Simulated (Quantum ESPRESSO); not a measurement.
# Fixed-spin-moment curve of ZnCo

Wanted: E(M) for ZnCo from a parallel start.

Main program and level: Quantum ESPRESSO 7.5; PBE; plane waves with GBRV 1.5 PBE potentials, no spin-orbit coupling.

**1. Starting point**

Symmetry: P-6m2, No. 187, hexagonal system. Conventional cell: a = 2.607 Å, b = 2.607 Å, c = 4.172 Å, α = 90.00°, β = 90.00°, γ = 120.00°. Zn has 6 Co at 2.57 Å and 6 Zn at 2.61 Å nearest. Co has 6 Zn at 2.57 Å and 6 Co at 2.61 Å nearest. Farther neighbours are not listed.

Structure file:

```
Zn Co
1.0
     2.60722    0.00000    0.00000
    -1.30361    2.25792    0.00000
     0.00000    0.00000    4.17168
Zn Co
1 1
Cartesian
  1.3036 0.7526 0.0000
  0.0000 0.0000 2.0858
```

The cell comes from Materials Project 2023-11-01, a database of computed structures, and need not be the stable phase.

**2. The free run**

ASE passes magmoms on as starting_magnetization. pw.x reads values of 1 or more as Bohr magnetons; where all are smaller, it reads them as fractions of the valence charge.

Input file pw.py:

```python
from ase import Atoms
from ase.calculators.espresso import Espresso, EspressoProfile

atoms = Atoms(['Zn', 'Co'],
    cell=[[2.60722381, 0.0, 0.0],
         [-1.30361191, 2.25792205, 0.0],
         [0.0, 0.0, 4.171683]],
    scaled_positions=[[0.66666667, 0.33333333, 0.0],
         [0.0, 0.0, 0.5]],
    pbc=True,
    magmoms=[0.0, 2.0])
input_data = {
    'control': {'calculation': 'scf', 'prefix': 'pwscf', 'outdir': './tmp', 'disk_io': 'nowf'},
    'system': {'ecutwfc': 40.0, 'ecutrho': 280.0, 'nbnd': 27, 'occupations': 'smearing', 'smearing': 'fd', 'degauss': 0.00999582, 'nspin': 2},
    'electrons': {'conv_thr': 4e-09, 'electron_maxstep': 150, 'mixing_beta': 0.3},
}
atoms.calc = Espresso(
    profile=EspressoProfile(command='mpirun -n 2 pw.x -nk 2', pseudo_dir='pseudo'),
    pseudopotentials={'Co': 'co_pbe_v1.2.uspp.F.UPF', 'Zn': 'zn_pbe_v1.uspp.F.UPF'},
    input_data=input_data,
    kpts=(12, 12, 12),
    koffset=(0, 0, 0))
energy = atoms.get_potential_energy(force_consistent=True)
print(f'free energy: {energy:.6f} eV')
print('site moments (muB):', atoms.get_magnetic_moments().round(3))
```

On the command line:

```sh
> OMP_NUM_THREADS=1 python3 pw.py > pw.log
```

Output:

```text
free energy: -10340.850284 eV
site moments (muB): [-0.032  1.504]

--- espresso.pwo ---
Program PWSCF v.7.5 starts

Warning: card &CELL ignored
Warning: card &FCP ignored
Warning: card &RISM ignored

     Message from routine setup:
     using ibrav=0 with symmetry is DISCOURAGED, use correct ibrav instead

     K-points division:     npool     =       2
     Subspace diagonalization in iterative solution of the eigenvalue problem:

     G-vector sticks info
     --------------------
     sticks:   dense  smooth     PW     G-vecs:    dense   smooth      PW
     Sum         475     265     85                13091     5659    1087

     Using Slab Decomposition

     bravais-lattice index     =            0
     lattice parameter (alat)  =       4.9269  a.u.
     unit-cell volume          =     165.7277 (a.u.)^3
     number of atoms/cell      =            2
     number of atomic types    =            2
     number of electrons       =        37.00
     number of Kohn-Sham states=           27
     kinetic-energy cutoff     =      40.0000  Ry
     charge density cutoff     =     280.0000  Ry
     scf convergence threshold =      4.0E-09
     mixing beta               =       0.3000
     number of iterations used =            8  plain     mixing
     Exchange-correlation= SLA  PW   PBE  PBE
                           (   1   4   3   4   0   0   0)

     celldm(1)=   4.926939  celldm(2)=   0.000000  celldm(3)=   0.000000
     celldm(4)=   0.000000  celldm(5)=   0.000000  celldm(6)=   0.000000

     crystal axes: (cart. coord. in units of alat)
               a(1) = (   1.000000   0.000000   0.000000 )
               a(2) = (  -0.500000   0.866025   0.000000 )
               a(3) = (   0.000000   0.000000   1.600048 )

     reciprocal axes: (cart. coord. in units 2 pi/alat)
               b(1) = (  1.000000  0.577350 -0.000000 )
               b(2) = (  0.000000  1.154701  0.000000 )
               b(3) = (  0.000000 -0.000000  0.624981 )

     PseudoPot. # 1 for Zn read from file:
     zn_pbe_v1.uspp.F.UPF
     Pseudo is Ultrasoft, Zval = 20.0
     Generated by new atomic code, or converted to UPF format
     Using radial grid of  943 points,  6 beta functions with:
                l(1) =   0
                l(2) =   0
                l(3) =   1
                l(4) =   1
                l(5) =   2
                l(6) =   2
     Q(r) pseudized with  8 coefficients,  rinner =    1.100   1.100   1.100
                                                       1.100   1.100

     PseudoPot. # 2 for Co read from file:
     co_pbe_v1.2.uspp.F.UPF
     Pseudo is Ultrasoft + core correction, Zval = 17.0
     Generated by new atomic code, or converted to UPF format
     Using radial grid of  863 points,  6 beta functions with:
                l(1) =   0
                l(2) =   0
                l(3) =   1
                l(4) =   1
                l(5) =   2
                l(6) =   2
     Q(r) pseudized with  8 coefficients,  rinner =    1.200   1.200   1.200
                                                       1.200   1.200

     atomic species   valence    mass     pseudopotential
     Zn               20.00    65.38000     Zn( 1.00)
     Co               17.00    58.93319     Co( 1.00)

     Starting magnetic structure
     atomic species   magnetization
     Zn              0.000
     Co              0.118

     12 Sym. Ops. (no inversion) found

   Cartesian axes

     site n.     atom                  positions (alat units)
         1        Zn     tau(   1) = (   0.5000000   0.2886751   0.0000000  )
         2        Co     tau(   2) = (   0.0000000   0.0000000   0.8000240  )

     number of k points=   133  Fermi-Dirac smearing, width (Ry)=  0.0100

     Number of k-points >= 100: set verbosity='high' to print them.

     Dense  grid:    13091 G-vectors     FFT dimensions: (  27,  27,  45)

     Smooth grid:     5659 G-vectors     FFT dimensions: (  20,  20,  32)

     Check: negative core charge=   -0.000033
     Generating pointlists ...
     new r_m :   0.4070 (alat units)  2.0051 (a.u.) for type    1
     new r_m :   0.4070 (alat units)  2.0051 (a.u.) for type    2

     Initial potential from superposition of free atoms

     starting charge      35.9999, renormalised to      37.0000
     Starting wfcs are   26 randomized atomic wfcs +    1 random wfcs

     Self-consistent Calculation

     iteration #  1     ecut=    40.00 Ry     beta= 0.30
     Davidson diagonalization with overlap
     ethr =  1.00E-02,  avg # of iterations =  4.4

     total energy              =    -752.48938079 Ry
     estimated scf accuracy    <      19.21940112 Ry

     total magnetization       =     0.40 Bohr mag/cell
     absolute magnetization    =     0.52 Bohr mag/cell

     iteration #  2     ecut=    40.00 Ry     beta= 0.30
     Davidson diagonalization with overlap
     ethr =  1.00E-02,  avg # of iterations =  2.4

     total energy              =    -757.20815470 Ry
     estimated scf accuracy    <      29.23978686 Ry

     total magnetization       =     0.68 Bohr mag/cell
     absolute magnetization    =     0.69 Bohr mag/cell

     iteration #  3     ecut=    40.00 Ry     beta= 0.30
     Davidson diagonalization with overlap
     ethr =  1.00E-02,  avg # of iterations =  2.0

     total energy              =    -759.97775052 Ry
     estimated scf accuracy    <       1.77725145 Ry

     total magnetization       =     0.99 Bohr mag/cell
     absolute magnetization    =     1.14 Bohr mag/cell

     [... further iterations left out ...]

     iteration # 12     ecut=    40.00 Ry     beta= 0.30
     Davidson diagonalization with overlap
     ethr =  2.87E-08,  avg # of iterations =  2.0

     total energy              =    -760.03854372 Ry
     estimated scf accuracy    <       0.00000016 Ry

     total magnetization       =     1.39 Bohr mag/cell
     absolute magnetization    =     1.64 Bohr mag/cell

     iteration # 13     ecut=    40.00 Ry     beta= 0.30
     Davidson diagonalization with overlap
     ethr =  4.26E-10,  avg # of iterations =  2.0

     total energy              =    -760.03854361 Ry
     estimated scf accuracy    <       0.00000054 Ry

     total magnetization       =     1.39 Bohr mag/cell
     absolute magnetization    =     1.64 Bohr mag/cell

     iteration # 14     ecut=    40.00 Ry     beta= 0.30
     Davidson diagonalization with overlap
     ethr =  4.26E-10,  avg # of iterations =  2.0

     total energy              =    -760.03854376 Ry
     estimated scf accuracy    <       0.00000003 Ry

     total magnetization       =     1.39 Bohr mag/cell
     absolute magnetization    =     1.64 Bohr mag/cell

     iteration # 15     ecut=    40.00 Ry     beta= 0.30
     Davidson diagonalization with overlap
     ethr =  9.02E-11,  avg # of iterations =  2.0

     Magnetic moment per site  (integrated on atomic sphere of radius R)
     atom   1 (R=0.407)  charge= 18.6752  magn= -0.0322
     atom   2 (R=0.407)  charge= 15.7039  magn=  1.5040

     End of self-consistent calculation

     Number of k-points >= 100: set verbosity='high' to print the bands.

     the Fermi energy is    16.4732 ev

!    total energy              =    -760.03854377 Ry
     estimated scf accuracy    <          4.9E-10 Ry
     smearing contrib. (-TS)   =      -0.00879793 Ry
     internal energy E=F+TS    =    -760.02974583 Ry

     The total energy is F=E-TS. E is the sum of the following terms:
     one-electron contribution =    -500.16493680 Ry
     hartree contribution      =     269.64054283 Ry
     xc contribution           =     -74.89218980 Ry
     ewald contribution        =    -454.61316207 Ry

     total magnetization       =     1.39 Bohr mag/cell
     absolute magnetization    =     1.64 Bohr mag/cell

     convergence has been achieved in  15 iterations

=------------------------------------------------------------------------------=
   JOB DONE.
=------------------------------------------------------------------------------=
```

Wall time 31 s (2 MPI ranks of Arm Neoverse V2, shared host); peak memory 0.31 GiB; 61 s of CPU time.

Spin moment in the atom's sphere by atom:

```
atom  spin moment in the atom's sphere (μB)
 Zn1                                  -0.03
 Co2                                   1.50
```

This step gave:

```
smearing term TS       : 0.1197 eV
magnetization          : 1.389 μB
absolute magnetization : 1.637 μB
final state            : ferromagnetic
```

**3. Moment fixed at 0 μB**

The two spin channels are filled to separate Fermi energies, so that the total moment meets the target. Half of the up one less the down one is the slope dE/dM.

Edit pw.py of step 2 so:

```diff
@@ -10,6 +10,6 @@
     pbc=True,
-    magmoms=[0.0, 2.0])
+    magmoms=[0.0, 0.1])
 input_data = {
     'control': {'calculation': 'scf', 'prefix': 'pwscf', 'outdir': './tmp', 'disk_io': 'nowf'},
-    'system': {'ecutwfc': 40.0, 'ecutrho': 280.0, 'nbnd': 27, 'occupations': 'smearing', 'smearing': 'fd', 'degauss': 0.00999582, 'nspin': 2},
+    'system': {'ecutwfc': 40.0, 'ecutrho': 280.0, 'nbnd': 27, 'occupations': 'smearing', 'smearing': 'fd', 'degauss': 0.00999582, 'nspin': 2, 'tot_magnetization': 0.0},
     'electrons': {'conv_thr': 4e-09, 'electron_maxstep': 150, 'mixing_beta': 0.3},
```

On the command line:

```sh
> OMP_NUM_THREADS=1 python3 pw.py > pw.log
```

Output:

```text
     [... lines left out ...]
free energy: -10340.739391 eV
site moments (muB): [ 0. -0.]
--- espresso.pwo ---
Program PWSCF v.7.5 starts
     [... lines left out ...]
     number of atoms/cell      =            2
     [... lines left out ...]
     number of electrons       =        37.00 (up:  18.50, down:  18.50)
     number of Kohn-Sham states=           27
     kinetic-energy cutoff     =      40.0000  Ry
     charge density cutoff     =     280.0000  Ry
     scf convergence threshold =      4.0E-09
     [... lines left out ...]
     12 Sym. Ops. (no inversion) found
     [... lines left out ...]
     number of k points=   133  Fermi-Dirac smearing, width (Ry)=  0.0100
     [... lines left out ...]
     iteration # 15     ecut=    40.00 Ry     beta= 0.30
     [... lines left out ...]
     Magnetic moment per site  (integrated on atomic sphere of radius R)
     atom   1 (R=0.407)  charge= 18.6647  magn=  0.0000
     atom   2 (R=0.407)  charge= 15.7279  magn= -0.0000
     [... lines left out ...]
     the spin up/dw Fermi energies are    16.2258   16.2257 ev
!    total energy              =    -760.03039334 Ry
     estimated scf accuracy    <          1.4E-09 Ry
     smearing contrib. (-TS)   =      -0.01177350 Ry
     [... lines left out ...]
     total magnetization       =    -0.00 Bohr mag/cell
     absolute magnetization    =     0.00 Bohr mag/cell
     convergence has been achieved in  15 iterations
```

Run time: 31 s. Hardware: 2 MPI ranks; peak memory 0.31 GiB.

Read from the output:

- magnetization: 0 μB
- absolute magnetization: 0 μB
- half the difference of the two Fermi energies: 0.1 meV
- largest moment: 0 μB

**4. Moment fixed at 0.199 μB**

Edit pw.py of step 3 so:

```diff
@@ -10,6 +10,6 @@
     pbc=True,
-    magmoms=[0.0, 0.1])
+    magmoms=[0.0, 0.199])
 input_data = {
     'control': {'calculation': 'scf', 'prefix': 'pwscf', 'outdir': './tmp', 'disk_io': 'nowf'},
-    'system': {'ecutwfc': 40.0, 'ecutrho': 280.0, 'nbnd': 27, 'occupations': 'smearing', 'smearing': 'fd', 'degauss': 0.00999582, 'nspin': 2, 'tot_magnetization': 0.0},
+    'system': {'ecutwfc': 40.0, 'ecutrho': 280.0, 'nbnd': 27, 'occupations': 'smearing', 'smearing': 'fd', 'degauss': 0.00999582, 'nspin': 2, 'tot_magnetization': 0.199},
     'electrons': {'conv_thr': 4e-09, 'electron_maxstep': 150, 'mixing_beta': 0.3},
```

On the command line:

```sh
> OMP_NUM_THREADS=1 python3 pw.py > pw.log
```

Output:

```text
     [... lines left out ...]
free energy: -10340.743747 eV
site moments (muB): [-0.011  0.231]
--- espresso.pwo ---
Program PWSCF v.7.5 starts
     [... lines left out ...]
     number of atoms/cell      =            2
     [... lines left out ...]
     number of electrons       =        37.00 (up:  18.60, down:  18.40)
     number of Kohn-Sham states=           27
     kinetic-energy cutoff     =      40.0000  Ry
     charge density cutoff     =     280.0000  Ry
     scf convergence threshold =      4.0E-09
     [... lines left out ...]
     12 Sym. Ops. (no inversion) found
     [... lines left out ...]
     number of k points=   133  Fermi-Dirac smearing, width (Ry)=  0.0100
     [... lines left out ...]
     iteration # 16     ecut=    40.00 Ry     beta= 0.30
     [... lines left out ...]
     Magnetic moment per site  (integrated on atomic sphere of radius R)
     atom   1 (R=0.407)  charge= 18.6649  magn= -0.0110
     atom   2 (R=0.407)  charge= 15.7274  magn=  0.2312
     [... lines left out ...]
     the spin up/dw Fermi energies are    16.1896   16.2754 ev
!    total energy              =    -760.03071344 Ry
     estimated scf accuracy    <          4.7E-10 Ry
     smearing contrib. (-TS)   =      -0.01165581 Ry
     [... lines left out ...]
     total magnetization       =     0.20 Bohr mag/cell
     absolute magnetization    =     0.27 Bohr mag/cell
     convergence has been achieved in  16 iterations
```

Wall time 33 s (2 MPI ranks); peak memory 0.31 GiB.

Spin moment in the atom's sphere by atom:

```
atom  spin moment in the atom's sphere (μB)
 Zn1                                 -0.011
 Co2                                  0.231
```

Numbers from this step:

- magnetization: 0.199 μB
- absolute magnetization: 0.266 μB
- half the difference of the two Fermi energies: -42.9 meV

**5. Moment fixed at 0.398 μB**

Edit pw.py of step 4 so:

```diff
@@ -10,6 +10,6 @@
     pbc=True,
-    magmoms=[0.0, 0.199])
+    magmoms=[0.0, 0.398])
 input_data = {
     'control': {'calculation': 'scf', 'prefix': 'pwscf', 'outdir': './tmp', 'disk_io': 'nowf'},
-    'system': {'ecutwfc': 40.0, 'ecutrho': 280.0, 'nbnd': 27, 'occupations': 'smearing', 'smearing': 'fd', 'degauss': 0.00999582, 'nspin': 2, 'tot_magnetization': 0.199},
+    'system': {'ecutwfc': 40.0, 'ecutrho': 280.0, 'nbnd': 27, 'occupations': 'smearing', 'smearing': 'fd', 'degauss': 0.00999582, 'nspin': 2, 'tot_magnetization': 0.398},
     'electrons': {'conv_thr': 4e-09, 'electron_maxstep': 150, 'mixing_beta': 0.3},
```

On the command line:

```sh
> OMP_NUM_THREADS=1 python3 pw.py > pw.log
```

Output:

```text
     [... lines left out ...]
free energy: -10340.755902 eV
site moments (muB): [-0.021  0.46 ]
--- espresso.pwo ---
Program PWSCF v.7.5 starts
     [... lines left out ...]
     number of atoms/cell      =            2
     [... lines left out ...]
     number of electrons       =        37.00 (up:  18.70, down:  18.30)
     number of Kohn-Sham states=           27
     kinetic-energy cutoff     =      40.0000  Ry
     charge density cutoff     =     280.0000  Ry
     scf convergence threshold =      4.0E-09
     [... lines left out ...]
     12 Sym. Ops. (no inversion) found
     [... lines left out ...]
     number of k points=   133  Fermi-Dirac smearing, width (Ry)=  0.0100
     [... lines left out ...]
     iteration # 16     ecut=    40.00 Ry     beta= 0.30
     [... lines left out ...]
     Magnetic moment per site  (integrated on atomic sphere of radius R)
     atom   1 (R=0.407)  charge= 18.6656  magn= -0.0210
     atom   2 (R=0.407)  charge= 15.7260  magn=  0.4601
     [... lines left out ...]
     the spin up/dw Fermi energies are    16.1734   16.3283 ev
!    total energy              =    -760.03160682 Ry
     estimated scf accuracy    <          3.4E-10 Ry
     smearing contrib. (-TS)   =      -0.01142794 Ry
     [... lines left out ...]
     total magnetization       =     0.40 Bohr mag/cell
     absolute magnetization    =     0.53 Bohr mag/cell
     convergence has been achieved in  16 iterations
```

Elapsed: 33 s, on 2 MPI ranks; peak memory 0.31 GiB; 66 s of CPU time.

This step gave:

```
magnetization                                 : 0.398 μB
absolute magnetization                        : 0.528 μB
half the difference of the two Fermi energies : -77.5 meV
largest moment                                : 0.4601 μB
```

**6. E(M)**

The runs not shown differ in the target, the start and the number of states alone. The point at 1.39 μB is the free run, entered with slope zero.

The energy over the lowest by total spin moment:

```
total spin moment (μB a cell)  energy over the lowest (meV a cell)
                        0.000                                  111
                        0.199                                  107
                        0.398                                 94.4
                        0.597                                 76.3
                        0.796                                 54.3
                        0.994                                 31.0
                        1.193                                 10.1
                        1.389                                    0
                        1.392                              0.00304
                        1.591                                 14.5
                        1.790                                 58.4
                        1.989                                  136
```

The dE/dM by total spin moment:

```
total spin moment (μB a cell)  dE/dM (meV/μB)
                        0.000          0.0540
                        0.199           -42.9
                        0.398           -77.5
                        0.597            -102
                        0.796            -117
                        0.994            -116
                        1.193           -88.2
                        1.389               0
                        1.392            2.01
                        1.591             145
                        1.790             301
                        1.989             478
```

The largest site moment by total spin moment:

```
total spin moment (μB a cell)  largest site moment (μB)
                        0.000                    4.1e-5
                        0.199                     0.231
                        0.398                     0.460
                        0.597                     0.685
                        0.796                     0.906
                        0.994                      1.12
                        1.193                      1.32
                        1.389                      1.50
                        1.392                      1.51
                        1.591                      1.66
                        1.790                      1.80
                        1.989                      1.94
```

**7. Results**

| Property | Result |
| --- | --- |
| moment of the free run | 1.39 μB a cell |
| energy at zero total moment | 111 meV a cell over the lowest |
| ΔE/ΔM² from the lowest point to 1.59 and to 1.19 μB | 356 and 263 meV/μB² |

In words: At zero total moment the site moments vanish, so the 111 meV a cell is the energy of forming them. The points show one minimum alone. The cell holds one seeded atom, so opposed orders, which may lie lower, cannot form in it. Energies are free energies at an electronic temperature of 1580 K, which lowers moments and differences where the moments are itinerant.

[Logs and program files are shortened in this print: banners, set-up blocks, solver, clock and traceback lines can be left out without a mark of their own.]

[Logs are printed without paths, hosts, clocks, repeated set-up lines and the standing remarks that a program may print on its own settings, such as how far it seeks lower states.]

[Hosts, paths, dates, database ids (printed as entryN), source tags and the programs' standing remarks are cut or masked in the printed files.]

[Where a cell is said to come from a database of computed structures, the database is the Materials Project.]
